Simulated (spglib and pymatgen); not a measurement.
Space group Pm-3n (No. 223); a = b = c = 5.2990 Å, α = β = γ = 90.00°

```
atom  site  symmetry       x       y       z
----  ----  --------  ------  ------  ------
Ta      6c     -4m.2  0.0000  0.5000  0.2500
Sn      2a      m-3.  0.0000  0.0000  0.0000
```

Q: How many optical modes are there at Γ, of which symmetry, and which show in IR and Raman spectra?

A: Point group m-3m, 8 atoms in the primitive cell, 24 modes. Γ = A2g + Eg + T1g + T2g + 3T1u + 2T2u. Acoustic: T1u. IR active: 2T1u. Raman active: Eg + T2g. Silent: A2g + T1g + 2T2u. (Labels as in phonopy's character tables, standard setting.)

Structure: Materials Project mp-30871, relaxed with DFT. Worked out with spglib and pymatgen to 0.01 Å.
